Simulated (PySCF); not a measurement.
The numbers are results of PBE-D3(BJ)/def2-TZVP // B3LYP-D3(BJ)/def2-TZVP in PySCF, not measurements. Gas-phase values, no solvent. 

Reference species (SMILES): `F[CH]F` (neutral, multiplicity 2).

The dipole moment comes out as 1.23 D and the highest occupied spin orbital is -5.17 eV.

Changed species: `[AlH2]` (radical fragment; the reference has radical fragment).

Task: Predict the effect on the dipole moment and highest occupied spin orbital.

Result: the dipole moment falls by 0.84 D, to 0.39 D; the highest occupied spin orbital goes up by 0.53 eV, to -4.64 eV.
